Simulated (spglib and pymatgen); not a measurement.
Space group P2₁3 (No. 198); a = b = c = 6.3894 Å, α = β = γ = 90.00°

```
atom  site  symmetry       x       y       z
----  ----  --------  ------  ------  ------
Sb      4a       .3.  0.1275  0.1275  0.1275
Pd      4a       .3.  0.7521  0.7521  0.7521
Se      4a       .3.  0.3672  0.3672  0.3672
```

**Question.** What layers does a cut along (111) meet, and what is the surface unit cell?

**Answer.** Surface mesh 9.036 Å × 9.036 Å, angle 120.0°, area 70.71 Å². The stacking repeats (up to a lateral shift) every 3.689 Å. Layers (atoms within 0.1 Å grouped), per mesh:

```json
[
 {"layer": "1", "height (Å)": "0.00", "atoms": "Se3", "gap to next (Å)": "0.88"},
 {"layer": "2", "height (Å)": "0.88", "atoms": "Sb3", "gap to next (Å)": "0.84"},
 {"layer": "3", "height (Å)": "1.73", "atoms": "Se", "gap to next (Å)": "0.55"},
 {"layer": "4", "height (Å)": "2.28", "atoms": "Pd4", "gap to next (Å)": "0.49"},
 {"layer": "5", "height (Å)": "2.77", "atoms": "Sb", "gap to next (Å)": "0.92"}
]
```

Coordinates from mp-4368 of the Materials Project (computed, not measured). By spglib and pymatgen, symprec 0.01 Å.
